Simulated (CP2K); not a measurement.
CP2K run on CdTe (R3m, 2 atoms in the cell): self-consistent single point.

Level of theory: PBE, GPW, DZVP-MOLOPT-SR-GTH basis, GTH-PBE potentials (GTH_POTENTIALS) (CP2K 2026.2).

```xyz
2
Lattice="4.5958 0.0000 0.0000 2.2979 3.9801 0.0000 2.2979 1.3267 3.7525" Properties=species:S:1:pos:R:3 pbc="T T T"
Cd     0.0408     0.0236     0.0167
Te     2.2979     1.3267     0.9381
```

Reference input (self-consistent single point, DFT PBE, GPW, DZVP-MOLOPT-SR-GTH basis, GTH-PBE potentials (GTH_POTENTIALS)): CUTOFF = 500 Ry; REL_CUTOFF = 60 Ry; SMEAR/METHOD = FERMI_DIRAC; ELECTRONIC_TEMPERATURE = 580.23 K; KPOINTS/SCHEME = MONKHORST-PACK 3 3 3; XC_FUNCTIONAL = PBE; Cd/BASIS_SET = DZVP-MOLOPT-SR-GTH; Cd/POTENTIAL = GTH-PBE-q12; Te/BASIS_SET = DZVP-MOLOPT-SR-GTH; Te/POTENTIAL = GTH-PBE-q6; METHOD = GPW; EPS_DEFAULT = 1e-10. This run's input differs from it in these lines:

```diff
@@ -40,3 +40,3 @@
     &KPOINTS
-      SCHEME MONKHORST-PACK 3 3 3
+      SCHEME MACDONALD 9 9 9 0.05555555556 0.05555555556 0.05555555556
     &END KPOINTS
```

Output, abridged:

```
 SCF WAVEFUNCTION OPTIMIZATION

  Step     Update method      Time    Convergence         Total energy    Change
     1 NoMix/Diag. 0.30E+00      -     1.36934978       -54.3368682920 -5.43E+01
     2 Broy./Diag. 0.30E+00      -     0.03431092       -54.4306504556 -9.38E-02
     3 Broy./Diag. 0.30E+00      -     0.07873935       -54.3022252926  1.28E-01
     4 Broy./Diag. 0.30E+00      -     0.00449167       -54.2492894898  5.29E-02
     5 Broy./Diag. 0.30E+00      -     0.00252202       -54.2698005822 -2.05E-02
     6 Broy./Diag. 0.30E+00      -     0.00118831       -54.2673549276  2.45E-03
   [... 3 lines left out ...]
    10 Broy./Diag. 0.30E+00      -     0.00005195       -54.2621086443 -2.58E-04
    11 Broy./Diag. 0.30E+00      -     0.00000309       -54.2621256229 -1.70E-05
    12 Broy./Diag. 0.30E+00      -     0.00000540       -54.2621277549 -2.13E-06
    13 Broy./Diag. 0.30E+00      -     0.00000052       -54.2621315840 -3.83E-06
  *** SCF run converged in    13 steps ***

  Overlap energy of the core charge distribution:               0.00000000142807
  Self energy of the core charge distribution:                -91.51913244584948
  Core Hamiltonian energy:                                     27.71736173059664
  Hartree energy:                                              17.99419581334515
  Exchange-correlation energy:                                 -8.45455667971477
  Electronic entropic energy:                                  -0.00000000382161
  Fermi energy:                                                 0.13467315880935

  Total energy:                                               -54.26213158401608
  Total energy (extrapolated to T->0):                        -54.26213158210528

                     Mulliken Population Analysis

   [... lines left out ...]

 STRESS| Analytical stress tensor [bar]
 STRESS|                        x                   y                   z
 STRESS|      x        3.41924862130E+04   5.92454567483E+03   4.18928687408E+03
 STRESS|      y        5.92454567483E+03   2.73514158047E+04   2.41867720676E+03
 STRESS|      z        4.18928687408E+03   2.41867720676E+03   2.56412477688E+04
 STRESS| 1/3 Trace                                             2.90617165955E+04
```

The run converged in 13 iterations. Against the reference run the free energy falls by 127 meV/atom, the pressure goes from 3.75 to 2.91 GPa, the largest force hardly changes (0.276 to 0.277 eV/Å) and the gap on the mesh goes from 0.762 to 1.172 eV.

The starting cell has typed, rounded lattice constants, without a prior relaxation at this level. Its lattice was rescaled by up to half a per cent. One atom was moved a little off its site on purpose. Spin-orbit coupling is off. Values carry the incompleteness of an atom-centred basis. Another mesh or the band path of this cell gives a smaller gap, so this value is not converged in the mesh.

Cost on one core of a shared machine: roughly 70 s.
